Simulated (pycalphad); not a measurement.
Source of the numbers: pycalphad with the COST 507 light-alloy database (1999); pressure 1 atm. The data set is of 1999 and partly superseded. Phase fractions are per mole of atoms.

Question: Give the equilibrium state of Mn-0.3203Al (wt.%) at 1350 K.

Answer: 
```
T = 1350.00 K, P = 101325 Pa, N = 1 mol of atoms
G = -75520 J/mol, H = 37993 J/mol, S = 84.08 J/(mol K)  (SER reference)
chemical potentials (J/mol): Mn -74944, Al -163601
phase             fraction      x(Mn)      x(Al)
CUB_A13             0.9140     0.9936     0.0064
FCC_A1              0.0860     0.9924     0.0076
```

FCC_A1 is fcc; CUB_A13 is β-Mn.
